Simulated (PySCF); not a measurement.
Gas-phase reaction: HPO₂ + H₂O ⇌ HPO₃ + H₂

Method: PySCF energies plus ideal-gas RRHO corrections (1 bar). † marks an energy on the PBE0/def2-TZVP geometry and frequencies; other levels use their own. MP2 and CCSD(T) freeze the core. 6-31G* has spherical d functions here. All species are closed-shell singlets. B3LYP is the form with VWN-RPA correlation. HPO₂, HPO₃: computed as isolated molecules; such fragments, hydroxides, amides, oligomers or adducts are transient or little studied in the gas. MP2 isn't extrapolated to the basis-set limit. CCSD(T) isn't extrapolated to the basis-set limit.

```
level                ΔH°(298 K), kJ
-------------------  --------------
B3LYP/6-31G*                      1
CCSD(T)/def2-SVP†                 ?
CCSD(T)/def2-TZVPP†               3
HF/6-31G*                         ?
MP2/def2-SVP†                     ?
PBE/def2-SVP                      ?
PBE0/def2-QZVP†                   2
PBE0/def2-SVP†                   29
r2SCAN/def2-TZVP†               -31
ωB97X-V/def2-TZVP†              -12
```

Task: Complete the blanks.

Result: 
- CCSD(T)/def2-SVP†, ΔH°(298 K), kJ: 42
- HF/6-31G*, ΔH°(298 K), kJ: 13
- MP2/def2-SVP†, ΔH°(298 K), kJ: 24
- PBE/def2-SVP, ΔH°(298 K), kJ: 17
